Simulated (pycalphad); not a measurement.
Computed with pycalphad from the COST 507 light-alloy database (1999), at 1 atm. The database dates from 1999; later assessments differ in places, in temperatures and in the compounds included.

Molar enthalpy of Al-2.21Zn-2.55Sn (at.%) in equilibrium (SER reference):

| T (K) | H (kJ/mol) | phases |
|---|---|---|
| 1100 | 34.70 | LIQUID |
| 1060 | 33.43 | LIQUID |
| 1020 | 32.17 | LIQUID |
| 980 | 30.90 | LIQUID |
| 940 | 29.64 | LIQUID |
| 920 | 29.00 | LIQUID |
| 900 | 24.11 | LIQUID + FCC_A1 |
| 860 | 17.98 | FCC_A1 + LIQUID |
| 820 | 15.48 | FCC_A1 + LIQUID |
| 780 | 14.02 | FCC_A1 + LIQUID |
| 740 | 12.71 | FCC_A1 + LIQUID |
| 700 | 11.46 | FCC_A1 + LIQUID |
| 660 | 10.25 | FCC_A1 + LIQUID |
| 620 | 9.08 | FCC_A1 + LIQUID |
| 580 | 7.93 | FCC_A1 + LIQUID |
| 540 | 6.81 | FCC_A1 + LIQUID |
| 500 | 5.71 | FCC_A1 + LIQUID |
| 480 | 4.98 | FCC_A1 + BCT_A5 |
| 460 | 4.44 | FCC_A1 + BCT_A5 |
| 420 | 3.38 | FCC_A1 + BCT_A5 |
| 380 | 2.31 | FCC_A1 + BCT_A5 + HCP_ZN |

Cooling from 920 K to 480 K, across the freezing range, releases 24.0 kJ/mol, or 796 J/g. The slope is 32 J/(mol K) in the liquid and 27 J/(mol K) just below the solidus, where it includes any heat of precipitation. Liquidus 910 K, solidus 487 K. Changes were sought between steps of 20 K, so a narrower field can be missed.

FCC_A1 is fcc; HCP_ZN is hcp (Zn); BCT_A5 is bct (Sn).
